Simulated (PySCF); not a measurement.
Gas-phase reaction: SiHCl₂ + HO₂ = SiH₂Cl₂ + O₂

Method: PySCF energies (xtb for GFN2) plus ideal-gas RRHO corrections (1 bar). † marks an energy on the PBE0/def2-TZVP geometry and frequencies; other levels use their own. CCSD(T) freezes the core. Open shells (unrestricted): SiHCl₂ (multiplicity 2), HO₂ (multiplicity 2), O₂ (multiplicity 3); the rest are closed-shell singlets. GFN2 has no spin-polarisation term. SiHCl₂: computed as isolated molecules; such fragments, hydroxides, amides, oligomers or adducts are transient or little studied in the gas. CCSD(T) isn't extrapolated to the basis-set limit.

```
level                ΔH°(298 K), kJ
-------------------  --------------
CCSD(T)/def2-TZVPP†      (withheld)
GFN2-xTB                        -50
PBE/def2-TZVP†           (withheld)
r2SCAN/def2-TZVP†              -178
ωB97M-V/def2-TZVP†             -184
```

What belongs in the gaps?


- CCSD(T)/def2-TZVPP†, ΔH°(298 K), kJ: -184
- PBE/def2-TZVP†, ΔH°(298 K), kJ: -166
